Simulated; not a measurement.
# fcc Co(100) / fcc Ag(100) interface: transmission and 2AR

How much resistance does one fcc Co(100) / fcc Ag(100) interface add to a current across the layers?

Calculated with an electronic-structure code; plane-wave DFT, PBE, PAW files, collinear spin; ballistic transport by layer matching (Landauer), zero bias; PAW set soft_1, in the first sound run; inputs show where later runs differ.

## 1. Set-up

The cell holds 20 atoms: 10 Co and 10 Ag. Its edges and angles: a = 2.697 Å, b = 2.697 Å, c = 38.725 Å, α = 90.0°, β = 90.0°, γ = 90.0°. It derives from Co and Ag. Regions: Co, 10 atoms (10 Co); Ag, 10 atoms (10 Ag). The structure's axis is c.

## 2. Transmission: PBE

Both metals share one in-plane lattice, the mean of the two, each at its own atomic volume. The two leads are named in the middle of each metal, so that only one of the cell's two interfaces is crossed. The mesh across the current, 46×46, is finer than the density's, because channels open and close sharply across the zone. Energies from -0.27 to 0.27 eV in steps of 0.036 eV cover the slope of the Fermi function at 300 K, so the program can form a conductance.

Input file input.yaml:

```yaml
crystal:
  lattice:
    - [2.6971855982, 0.0, 0.0]
    - [0.0, 2.6971855982, 0.0]
    - [0.0, 0.0, 38.725004041]
  atoms:
    - { symbol: Co, position: [0.0, 0.0, 0.025823109], spin: 2.0 }
    - { symbol: Co, position: [0.5, 0.5, 0.0652770707], spin: 2.0 }
    - { symbol: Co, position: [0.0, 0.0, 0.1047310324], spin: 2.0 }
    - { symbol: Co, position: [0.5, 0.5, 0.1441849941], spin: 2.0 }
    - { symbol: Co, position: [0.0, 0.0, 0.1836389559], spin: 2.0 }
    - { symbol: Co, position: [0.5, 0.5, 0.2230929176], spin: 2.0 }
    - { symbol: Co, position: [0.0, 0.0, 0.2625468793], spin: 2.0 }
    - { symbol: Co, position: [0.5, 0.5, 0.302000841], spin: 2.0 }
    - { symbol: Co, position: [0.0, 0.0, 0.3414548027], spin: 2.0 }
    - { symbol: Co, position: [0.5, 0.5, 0.3809087644], spin: 2.0 }
    - { symbol: Ag, position: [0.0, 0.0, 0.4309087644] }
    - { symbol: Ag, position: [0.5, 0.5, 0.4914548027] }
    - { symbol: Ag, position: [0.0, 0.0, 0.552000841] }
    - { symbol: Ag, position: [0.5, 0.5, 0.6125468793] }
    - { symbol: Ag, position: [0.0, 0.0, 0.6730929176] }
    - { symbol: Ag, position: [0.5, 0.5, 0.7336389559] }
    - { symbol: Ag, position: [0.0, 0.0, 0.7941849941] }
    - { symbol: Ag, position: [0.5, 0.5, 0.8547310324] }
    - { symbol: Ag, position: [0.0, 0.0, 0.9152770707] }
    - { symbol: Ag, position: [0.5, 0.5, 0.975823109] }
magnetization:
  spin_polarized: true
kpoints:
  mp_grid: { grid: [14, 14, 1] }
hamiltonian:
  xc: pbe
  pseudopotentials: { kind: paw, paw: { folder: soft_1 } }
scf:
  occupations: { method: fermi_dirac, width: 0.1 }
output:
  transmission:
    leads: [[4, 5], [14, 15]]
    kmesh: [46, 46]
    e_range: [-0.27, 0.27]
    de: 0.036
  write_potential: true
  write_density: true
  volumetric_format: npy
  elf: true
```

On the command line:

```sh
dft run input.yaml --threads 4 --pin off --max-ram 15360MiB --backend cpu --events-out ev --progress --plain --runs-dir out
```

Numbers of over 12 decimals in the logs are rounded to 6 here.

Log:

```text
Engine: dft, aarch64-unknown-linux-gnu
Pseudopotentials: kind: paw
Pseudopotential: Co, paw, valence charge 17, recommended cutoff 420 eV (normal), soft_1/Co.paw
Pseudopotential: Ag, paw, valence charge 19, recommended cutoff 420 eV (normal), soft_1/Ag.paw
Functional definition: PBE
  parameter kappa = 0.804
  parameter beta = 0.066725
  exchange = pbe_x(kappa = kappa, mu = beta*pi^2/3)
  correlation = pbe_c(beta = beta)
Crystal: 20 atoms, lattice volume = 281.717 Å³
Basis set: ecut = 420 eV, 5613 PW (Γ)
Bands: 228, of which v1, the nominal top of the filled ones, is band 180 counted from 1 (179 counted from 0)
Symmetry: 16 space group operations
Space group: P4/nmm (ITA 129), of the structure as read, at distance tolerance 6.6e-5 Å
Magnetic group: BNS 129.411 (UNI 1071), of the structure as read, at distance tolerance 6.6e-5 Å
k-points: 36 of 196
Non-local potential: Co, projectors of the file, l = 0: 3, l = 1: 2, l = 2: 3, l = 3: 1
Non-local potential: Ag, projectors of the file, l = 0: 3, l = 1: 2, l = 2: 2, l = 3: 1
PAW form: soft (Blöchl's): semilocal exchange-correlation on the pseudo side does not see the compensation charge
PAW one-centre angular grid: Co, 590 points (default); XC on 64 Gauss nodes
PAW one-centre angular grid: Ag, 590 points (default); XC on 64 Gauss nodes
Initial density: superposition of atomic densities (chi_scale 0.1, normalization cell)
Starting moments: Σ|m| = 20 μB on 10 of 20 sites
Initial wavefunctions: pseudopotential atomic-orbital guess
Functional: x = pbe(κ = 0.804, μ = 0.219515), c = pbe(β = 0.066725)
SCF iter   1: F=—  HF=-127164.117239 eV  |F-HF|=—  |Δ(HF+E_count)|=         —  Δρ=5.42e-2 (↑4.56e-2 ↓5.42e-2)  dr2=9.40e2  dr2_m=1.08e0  M=15.633 μB ∫|m|=16.214 μB  β_m=0.30  ethr=3.10e-3  ⟨swp⟩=4.6  Hψ=50839  notcnv=0  defer=579
Mixer restart at iter 1: flushing history
preconditioner: auto → Kerker (q_TF=auto, 2.842 Å⁻¹)  [metal: Δε(μ)=0.001 eV  Ē_g=8.977 eV  σ=0.100 eV  W_gap=0.00  n_scr=118 (ndim 8)  ℏωp=31.3 eV  f_vac=0.000  D(μ)=19.65/eV (n_scr^D=242)]
spin=Collinear: Kerker preconditioning applied to the charge; magnetization (m = ρ↑ − ρ↓) channel mixes plain (no charge-response kernel on spin).
SCF iter   2: F=—  HF=-127164.625986 eV  |F-HF|=—  |Δ(HF+E_count)|=   5.09e-1  Δρ=4.08e-2 (↑2.41e-2 ↓4.08e-2)  dr2=8.39e2  dr2_m=6.74e-1  M=15.235 μB ∫|m|=15.968 μB  β_m=0.49  ethr=3.10e-3  ⟨swp⟩=2.0  Hψ=21694  notcnv=0  defer=1876
SCF iter   3: F=—  HF=-127168.965553 eV  |F-HF|=—  |Δ(HF+E_count)|=    4.34e0  Δρ=2.67e-2 (↑2.24e-2 ↓2.67e-2)  dr2=2.56e2  dr2_m=8.08e-2  M=14.642 μB ∫|m|=15.931 μB  β_m=0.49  ethr=3.10e-3  ⟨swp⟩=3.0  Hψ=31633  notcnv=0  defer=1953
SCF iter   4: F=—  HF=-127164.058074 eV  |F-HF|=—  |Δ(HF+E_count)|=    4.91e0  Δρ=2.23e-2 (↑2.23e-2 ↓8.77e-3)  dr2=1.43e2  dr2_m=2.09e-1  M=14.629 μB ∫|m|=16.207 μB  β_m=0.46  ethr=3.10e-3  ⟨swp⟩=3.0  Hψ=29539  notcnv=0  defer=2006
SCF iter   5: F=—  HF=-127159.856487 eV  |F-HF|=—  |Δ(HF+E_count)|=    4.20e0  Δρ=4.90e-2 (↑1.02e-2 ↓4.90e-2)  dr2=2.63e1  dr2_m=1.73e0  M=16.309 μB ∫|m|=18.024 μB  β_m=0.40  ethr=3.10e-3  ⟨swp⟩=2.4  Hψ=21636  notcnv=0  defer=2008
SCF iter   6: F=—  HF=-127164.482163 eV  |F-HF|=—  |Δ(HF+E_count)|=    4.63e0  Δρ=1.27e-2 (↑1.07e-2 ↓1.27e-2)  dr2=1.44e1  dr2_m=9.75e-2  M=15.880 μB ∫|m|=17.551 μB  β_m=0.53  ethr=3.10e-3  ⟨swp⟩=2.4  Hψ=22270  notcnv=0  defer=1958
SCF iter   7: F=—  HF=-127165.614763 eV  |F-HF|=—  |Δ(HF+E_count)|=    1.13e0  Δρ=1.10e-2 (↑8.56e-3 ↓1.10e-2)  dr2=2.24e1  dr2_m=1.11e-2  M=16.005 μB ∫|m|=17.672 μB  β_m=0.40  ethr=3.10e-3  ⟨swp⟩=2.1  Hψ=21495  notcnv=0  defer=1972
SCF iter   8: F=—  HF=-127165.534501 eV  |F-HF|=—  |Δ(HF+E_count)|=   8.03e-2  Δρ=3.36e-3 (↑3.21e-3 ↓3.36e-3)  dr2=2.49e0  dr2_m=3.94e-4  M=16.670 μB ∫|m|=18.282 μB  β_m=0.70  ethr=3.10e-3  ⟨swp⟩=1.8  Hψ=17276  notcnv=0  defer=1966
SCF iter   9: F=—  HF=-127165.516213 eV  |F-HF|=—  |Δ(HF+E_count)|=   1.83e-2  Δρ=1.37e-3 (↑9.39e-4 ↓1.37e-3)  dr2=2.30e-2  dr2_m=1.44e-3  M=16.946 μB ∫|m|=18.540 μB  β_m=0.85  ethr=6.91e-4  ⟨swp⟩=1.1  Hψ=17910  notcnv=0  defer=1955
[...]
SCF iter  15: F=—  HF=-127165.517449 eV  |F-HF|=—  |Δ(HF+E_count)|=   3.33e-6  Δρ=1.36e-4 (↑6.19e-5 ↓1.36e-4)  dr2=4.65e-4  dr2_m=4.65e-6  M=16.990 μB ∫|m|=18.578 μB  β_m=0.58  ethr=1.28e-7  ⟨swp⟩=2.0  Hψ=19961  notcnv=0  defer=1945
SCF iter  16: F=—  HF=-127165.517432 eV  |F-HF|=—  |Δ(HF+E_count)|=   1.63e-5  Δρ=4.38e-5 (↑1.82e-5 ↓4.38e-5)  dr2=9.21e-5  dr2_m=1.32e-6  M=16.991 μB ∫|m|=18.578 μB  β_m=0.58  ethr=1.28e-7  ⟨swp⟩=1.0  Hψ=16416  notcnv=0  defer=1945
SCF iter  17: F=—  HF=-127165.517432 eV  |F-HF|=—  |Δ(HF+E_count)|=   4.39e-7  Δρ=3.81e-5 (↑1.52e-5 ↓3.81e-5)  dr2=7.13e-5  dr2_m=1.38e-6  M=16.990 μB ∫|m|=18.578 μB  β_m=0.78  ethr=2.56e-8  ⟨swp⟩=1.0  Hψ=16418  notcnv=0  defer=1945
SCF iter  18: F=—  HF=-127165.517436 eV  |F-HF|=—  |Δ(HF+E_count)|=   3.75e-6  Δρ=3.53e-5 (↑1.16e-5 ↓3.53e-5)  dr2=5.35e-5  dr2_m=4.06e-7  M=16.990 μB ∫|m|=18.577 μB  β_m=0.69  ethr=1.98e-8  ⟨swp⟩=1.0  Hψ=16416  notcnv=0  defer=1945
SCF iter  19: F=—  HF=-127165.517435 eV  |F-HF|=—  |Δ(HF+E_count)|=   4.62e-7  Δρ=3.28e-5 (↑1.44e-5 ↓3.28e-5)  dr2=2.79e-5  dr2_m=2.50e-7  M=16.990 μB ∫|m|=18.578 μB  β_m=0.55  ethr=1.49e-8  ⟨swp⟩=1.4  Hψ=16573  notcnv=0  defer=1945
SCF iter  20: F=—  HF=-127165.517435 eV  |F-HF|=—  |Δ(HF+E_count)|=   8.49e-8  Δρ=1.29e-5 (↑6.27e-6 ↓1.29e-5)  dr2=5.66e-6  dr2_m=3.92e-8  M=16.990 μB ∫|m|=18.578 μB  β_m=0.43  ethr=7.74e-9  ⟨swp⟩=1.0  Hψ=16420  notcnv=0  defer=1945
SCF iter  21: F=—  HF=-127165.517435 eV  |F-HF|=—  |Δ(HF+E_count)|=   5.22e-8  Δρ=3.91e-6 (↑2.76e-6 ↓3.91e-6)  dr2=9.61e-7  dr2_m=3.04e-9  M=16.990 μB ∫|m|=18.578 μB  β_m=0.46  ethr=1.57e-9  ⟨swp⟩=1.0  Hψ=16416  notcnv=0  defer=1945
SCF iter  22: F=—  HF=-127165.517435 eV  |F-HF|=—  |Δ(HF+E_count)|=   1.06e-8  Δρ=3.80e-6 (↑8.29e-7 ↓3.80e-6)  dr2=9.16e-8  dr2_m=7.53e-9  M=16.990 μB ∫|m|=18.577 μB  β_m=0.61  ethr=2.67e-10  ⟨swp⟩=1.1  Hψ=16423  notcnv=0  defer=1945
SCF iter  23: F=—  HF=-127165.517435 eV  |F-HF|=—  |Δ(HF+E_count)|=   3.97e-9  Δρ=1.87e-6 (↑7.62e-7 ↓1.87e-6)  dr2=4.69e-8  dr2_m=1.61e-9  M=16.990 μB ∫|m|=18.577 μB  β_m=0.53  ethr=2.54e-11  ⟨swp⟩=2.0  Hψ=19618  notcnv=0  defer=1945
SCF iter  24: F=-127165.517435 eV  HF=-127165.517435 eV  |F-HF|=3.79e-8  |Δ(HF+E_count)|=  2.04e-10  Δρ=1.60e-6 (↑3.95e-7 ↓1.60e-6)  dr2=3.87e-8  dr2_m=1.01e-9  M=16.990 μB ∫|m|=18.577 μB  ethr=1.30e-11  ⟨swp⟩=8.8  Hψ=67194  notcnv=0
SCF 1 converged in 24 iterations: F = -127165.517435 eV  dr2 = 3.87e-8
  greatest PAW one-centre occupation: 1.001 electrons in one spin orbital (limit 2), on the Ag atom at site 19 (counted from 0), in its partial waves of l = 0
transmission: 1560 of 15600 steps passed
transmission: 3120 of 15600 steps passed
[...]
transmission: 15600 of 15600 steps passed
SCF converged after 24 iterations
Magnetization: 16.9899 μB (188.4949 up, 171.5051 down)
Absolute magnetization: 18.5940 μB (∫|ρ↑−ρ↓|, with the PAW one-centre terms)
Spin contamination: 0.5103 ħ² per cell (⟨S²⟩ above its minimum at these occupations)
Per-site moments (μB) at R_I (Å): [(1.732867, 1.008033), (1.773408, 1.008033), (1.765993, 1.008033), (1.787584, 1.008033), (1.775888, 1.008033), (1.775888, 1.008033), (1.787584, 1.008033), (1.765993, 1.008033), (1.773408, 1.008033), (1.732867, 1.008033), (0.00256523, 1.112589), (-0.00343468, 1.112589), (3.303228876474683e-5, 1.112589), (0.000209012, 1.112589), (-0.000109398, 1.112589), (-0.000109398, 1.112589), (0.000209012, 1.112589), (3.303228875946433e-5, 1.112589), (-0.00343468, 1.112589), (0.00256523, 1.112589)]
Free energy (F): -127165.517435 eV
Harris-Foulkes:  -127165.517435 eV  (|F-HF|=3.79e-8)
Internal energy: -127164.944194 eV  (E = F + TS)
E sigma→0 (E₀):  -127165.230814 eV
Entropy (-TS):   -0.573241 eV (-28.662 meV/atom)
Fermi energy:    17.730168 eV
--- Per-component energies (eV) ---
  E_band       = -4919.293274
  E_kinetic    = 7592.147717
  E_local      = -109536.213557  (includes V_loc(G=0)·N_el)
  E_nonlocal   = 4663.900465
  E_hartree    = 53052.112813
  E_xc         = -2512.325945
  E_vxc        = -3199.707882  (∫ρ·V_xc dr)
  E_paw        = -55270.151732  (= ΣΔE_a)
  E_vpaw       = -10543.711411  (= ΣTr[D̂ρ^β])
  E_aug_tail   = 0.003667  (compensation charges beyond the density's cutoff)
  E_ewald      = -25154.417621
  E_smearing   = -0.573241  (= −TS)
  E_closure    = -0.000000  (closes the sum)
  Σ components = -127165.517435   (vs F -127165.517435, Δ=0.00e0)
--- Band table (eV; the first three rows and the last of 72) ---
  k-point 0 ↑: bands = [... 176 lower, 15.9919, 16.0079, 16.0660, 16.0946, 16.1486, 16.1486, 16.2272, 16.4243, ... 44 higher]
  k-point 1 ↑: bands = [... 176 lower, 16.0063, 16.0115, 16.0510, 16.0533, 16.0845, 16.1347, 16.3181, 16.3400, ... 44 higher]
  k-point 2 ↑: bands = [... 176 lower, 16.0064, 16.0273, 16.0331, 16.0413, 16.1022, 16.3012, 16.3084, 16.3397, ... 44 higher]
  k-point 35 ↓: bands = [... 176 lower, 18.5973, 18.5973, 18.6200, 18.6200, 19.0355, 19.0355, 20.1880, 20.1880, ... 44 higher]
--- Transmission ---
  basis      : 69 plane waves across, 26 finite elements along
  points     : 300, standing for a mesh of 46 x 46
  filling    : by the input's occupations and mesh, since the crystals that have channels conduct as metals do. If one of these is a semiconductor, that mesh has misplaced its level
  energies   : 16 from -0.270000 to 0.270000 eV about the Fermi level, 0.036000 eV apart; the leads are filled to 0.000000 eV, and channels, transmission and decay are at 0.018000 eV
  crystal 0  : Co1, at the sites [4, 5], period 1.5279 Å, over 15.28 Å; its Hamiltonian steps by up to 10.4 meV
    offset         : up to 0.0000 Å between an atom of the period and one for which it stands
    filled         : 5.6 meV over the level at which it is neutral
    channels       : 9.418715e-1 up, 1.473062e0 down
    conductance    : 1.3033e15 S/m² at 300 K; may be off by some 0.0 % by where its bands' edges are placed, 1.2 % from the k-mesh, 0.3 % from the distance to neutral
    slowest decay  : 0.0049 /Å at (0.4565, 0.1304)
  crystal 1  : Ag1, at the sites [14, 15], period 2.3446 Å, over 23.45 Å; its Hamiltonian steps by up to 4.3 meV
    offset         : up to 0.0000 Å between an atom of the period and one for which it stands
    filled         : 27.7 meV over the level at which it is neutral
    channels       : 8.147448e-1 up, 8.147448e-1 down
    conductance    : 8.6350e14 S/m² at 300 K; may be off by some 0.0 % by where its bands' edges are placed, 2.0 % from the k-mesh, 0.3 % from the distance to neutral
    slowest decay  : 0.0362 /Å at (0.0652, 0.0217)
  junction   : crystal 0 to crystal 1, 8.57 to 25.59 Å
    transmission   : 7.775036e-1 up, 2.763752e-1 down
    conductance    : 5.6764e14 S/m² at 300 K (5.6843e14 on every other point, 5.6840e14 on every other energy)
    error estimate : 0.1 % from the energy spacing and 0.3 % from band edges of the leads and from resonances (wavevectors taken as independent; lower de), 1.4 % from the k-mesh, 3.4 % from the steps of its leads' Hamiltonians or their offsets (lay more layers), 1.6 % from the distance to neutral
    resistance     : 2.5310e-4 Ω µm² beyond half of each lead's own
```

It took 8.4 min on 4 threads of Arm Neoverse V2, shared host; peak memory 3.6 GiB.

Reading the cycles: dr2 is the Hartree energy of the density residual (eV), the measure of convergence; HF is the Harris–Foulkes estimate of the energy, which meets the free energy F at convergence.

This step gave:

| Property | Result |
| --- | --- |
| free energy | -127165.5174 eV |
| energy at zero smearing | -127165.2308 eV |
| Fermi energy | 17.73 eV |
| magnetization | 16.99 μB |
| absolute magnetization | 18.59 μB |
| cell area | 7.275 Å² |
| step of the lead's potential | 10.4 meV |
| ballistic conductance of the lead | 1.30e15 S/m² |
| estimated errors of the lead's conductance | 0, 1.2, 0.3 % (band edges, k-mesh, distance from neutral) |
| lead conductance per cell | 1.224 G₀ |
| step of the upper lead's potential | 4.3 meV |
| ballistic conductance of the upper lead | 8.64e14 S/m² |
| conductance of the junction | 5.68e14 S/m² |
| junction conductance per cell | 0.5330 G₀ |
| estimated errors of the junction's conductance | 0.1, 0.3, 1.4, 3.4, 1.6 % (energy step, band edges, k-mesh, leads' steps, distance from neutral) |
| area resistance that the stack adds (contact term taken off, spin by spin) | 0.2531 fΩ m² |

Per spin. Transmission, zone mean against energy, zero at the Fermi level:

```
energy (eV)   T up  T down
     -0.270  0.750   0.446
     -0.234  0.751   0.470
     -0.198  0.752   0.478
     -0.162  0.758   0.417
     -0.126  0.764   0.376
     -0.090  0.767   0.354
     -0.054  0.769   0.333
     -0.018  0.773   0.305
      0.018  0.778   0.276
      0.054  0.779   0.256
      0.090  0.777   0.230
      0.126  0.784   0.223
      0.162  0.787   0.219
      0.198  0.786   0.224
      0.234  0.787   0.259
      0.270  0.788   0.301
```

Per spin. The open channels, zone mean by energy, zero at the Fermi level:

```
energy (eV)  lead up  upper lead up  lead down  upper lead down
     -0.270    0.885          0.794       1.79            0.794
     -0.234    0.889          0.792       1.85            0.792
     -0.198    0.897          0.788       1.93            0.788
     -0.162    0.904          0.796       1.88            0.796
     -0.126    0.915          0.800       1.76            0.800
     -0.090    0.931          0.798       1.66            0.798
     -0.054    0.923          0.807       1.64            0.807
     -0.018    0.938          0.811       1.50            0.811
      0.018    0.942          0.815       1.47            0.815
      0.054    0.949          0.815       1.45            0.815
      0.090    0.949          0.811       1.42            0.811
      0.126    0.961          0.826       1.41            0.826
      0.162    0.974          0.830       1.40            0.830
      0.198    0.982          0.828       1.35            0.828
      0.234    0.993          0.820       1.44            0.820
      0.270    0.997          0.820       1.44            0.820
```

Transmission over k1 and k2. At -0.0180 eV from the Fermi level (the log's summary may quote the solved energy on the other side of it), spin up.

Ten even steps from '0' (0.00) to '9' (1.00), each cell a mean:
```
000000001446999999854300000000
000003589999999999999997410000
000168999999999999999999984000
001799999999999999999999998500
005999999999999999999999999830
018999999999999999999999999960
059999999999999999999999999982
069999999999999999999999999993
299999999999998889999999999998
899999999999961027999999999999
399999999999800003899999999999
699999999999820005899999999999
599999999999985468999999999999
179999999999999999999999999995
069999999999999999999999999993
039999999999999999999999999971
008999999999999999999999999950
003899999999999999999999999810
000489999999999999999999997200
000027899999999999999999851000
000000146899999999999853000000
000000000001496587400000000000
```
Columns: k1 (b1) from -0.5 to 0.478; rows upwards: k2 (b2) from -0.5 to 0.478.

Open channels over k1 and k2. At -0.0180 eV from the Fermi level (the log's summary may quote the solved energy on the other side of it), spin up.

Values, 12 rows by 16 columns, each cell a mean:
```
0.07 0.63 0.74 0.88 1.00 1.00 1.00 1.00 1.00 1.00 1.00 1.00 0.97 0.74 0.73 0.22
0.30 1.00 1.00 1.00 1.00 1.00 1.00 1.00 1.00 1.00 1.00 1.00 1.00 1.00 1.00 0.65
0.53 1.00 1.00 1.00 1.00 1.00 1.00 1.00 1.00 1.00 1.00 1.00 1.00 1.00 1.00 0.88
0.65 1.00 1.00 1.00 1.00 1.00 1.00 1.00 1.00 1.00 1.00 1.00 1.00 1.00 1.00 1.00
1.23 1.00 1.00 1.00 1.00 1.00 1.00 1.00 1.00 1.00 1.00 1.00 1.00 1.00 1.00 1.00
0.98 1.00 1.00 1.00 1.00 1.00 1.00 1.00 1.00 1.00 1.00 1.00 1.00 1.00 1.00 1.00
1.17 1.00 1.00 1.00 1.00 1.00 1.00 1.00 1.00 1.00 1.00 1.00 1.00 1.00 1.00 1.00
1.05 1.00 1.00 1.00 1.00 1.00 1.00 1.00 1.00 1.00 1.00 1.00 1.00 1.00 1.00 1.00
0.65 1.00 1.00 1.00 1.00 1.00 1.00 1.00 1.00 1.00 1.00 1.00 1.00 1.00 1.00 1.00
0.44 1.00 1.00 1.00 1.00 1.00 1.00 1.00 1.00 1.00 1.00 1.00 1.00 1.00 1.00 0.79
0.29 1.00 1.00 1.00 1.00 1.00 1.00 1.00 1.00 1.00 1.00 1.00 1.00 1.00 1.00 0.64
0.00 0.37 0.48 0.61 0.74 0.78 1.26 1.08 0.90 1.26 0.97 0.74 0.71 0.48 0.47 0.07
```
Columns: k1 (b1) from -0.5 to 0.478; rows upwards: k2 (b2) from -0.5 to 0.478.

Transmission over k1 and k2. At -0.0180 eV from the Fermi level (the log's summary may quote the solved energy on the other side of it), spin down.

log10 of the mean of each cell; the least values stand at a floor. Values, 12 rows by 16 columns:
```
-6.0 -6.0 -6.0 -6.0 -0.6 -0.4 -1.6 -1.1 -1.4 -1.2 -0.8 -0.3 -6.0 -6.0 -6.0 -6.0
-6.0 -6.0 -6.0 -0.9 -0.4 -0.3 -1.8 -3.5 -3.7 -2.8 -0.4 -0.3 -0.6 -6.0 -6.0 -6.0
-6.0 -6.0 -0.6 -0.2 -0.3 -0.2 -0.4 -1.3 -1.8 -0.7 -0.2 -0.3 -0.2 -0.4 -2.1 -6.0
-0.8 -0.2 -0.3 -0.3 -0.4 -0.3 -0.1 -0.1 -0.2 -0.1 -0.2 -0.4 -0.3 -0.3 -0.3 -0.4
-1.6 -2.2 -0.9 -0.4 -0.2 -0.1  0.0 -0.1 -0.1 -0.1  0.0 -0.2 -0.3 -0.7 -1.9 -1.6
-1.1 -2.0 -3.9 -1.9 -0.5  0.0 -0.1 -0.7 -1.2 -0.2  0.0 -0.2 -1.3 -3.8 -2.8 -1.2
-1.0 -1.9 -3.6 -1.4 -0.4  0.0 -0.1 -0.4 -0.6 -0.1  0.0 -0.2 -0.9 -3.1 -2.7 -1.1
-1.3 -0.8 -0.5 -0.3 -0.2 -0.1  0.0  0.0  0.0  0.0 -0.1 -0.2 -0.2 -0.4 -0.8 -0.9
-1.0 -0.3 -0.4 -0.3 -0.4 -0.3 -0.2 -0.3 -0.4 -0.2 -0.3 -0.4 -0.3 -0.3 -0.4 -0.5
-6.0 -6.0 -1.0 -0.3 -0.2 -0.2 -0.6 -1.9 -2.5 -1.0 -0.2 -0.3 -0.2 -0.6 -6.0 -6.0
-6.0 -6.0 -6.0 -1.6 -0.5 -0.3 -2.4 -2.7 -2.9 -2.7 -0.6 -0.3 -1.1 -6.0 -6.0 -6.0
-6.0 -6.0 -6.0 -6.0 -0.8 -0.6 -1.6 -1.1 -1.3 -1.2 -1.0 -0.5 -6.0 -6.0 -6.0 -6.0
```
Columns: k1 (b1) from -0.5 to 0.478; rows upwards: k2 (b2) from -0.5 to 0.478.

Spin density in the ca plane at fractional y = 0.000, with atoms of Co and Ag within 0.2 Å of it.

Ten even steps from '0' (0.0 e/Å³) to '9' (5.2 e/Å³), each cell a mean:
```
00000035200000154000000000000000000000000000
00000001000000010000000000000000000000000000
00000000000000000000000000000000000000000000
00000000000000000000000000000000000000000000
00000000000000000000000000000000000000000000
00000000000000000000000000000000000000000000
00000013100000032000000000000000000000000000
10000059300000296100000000000000000000000000
```
Columns run along c (16.0 Å, from fractional 0.20 to 0.61 of the cell), rows up along a (2.7 Å). Atoms in or near the plane, at fractional coordinates: Co at (0.26, 0.00), Co at (0.34, 0.00), Ag at (0.43, 0.00), Ag at (0.55, 0.00).

Valence density in the ca plane at fractional y = 0.000, with atoms of Co and Ag within 0.2 Å of it. It is the smooth field of the valence electrons, not physical close to the nuclei.

Values in e/Å³, 5 rows by 16 columns, each cell a mean:
```
 1  0 12  2  0 11  2  0  3  9  0  0  0  7  5  0
 0  0  1  0  0  1  0  0  1  1  0  0  0  1  1  0
 0  0  0  0  0  0  0  0  0  0  0  0  0  0  0  0
 0  0  2  1  0  2  1  0  1  3  0  0  0  2  2  0
 2  0 21  3  0 20  4  0  5 12  0  0  0 10  7  0
```
Columns run along c (16.0 Å, from fractional 0.20 to 0.61 of the cell), rows up along a (2.7 Å). Atoms in or near the plane, at fractional coordinates: Co at (0.26, 0.00), Co at (0.34, 0.00), Ag at (0.43, 0.00), Ag at (0.55, 0.00).

[end of part 1 of 3]

[Logs are printed without paths, hosts, clocks, repeated set-up lines and the standing remarks that a program may print on its own settings, such as how far it seeks lower states.]

[Hosts, paths, dates, database ids (printed as entryN), source tags and the programs' standing remarks are cut or masked in the printed files.]
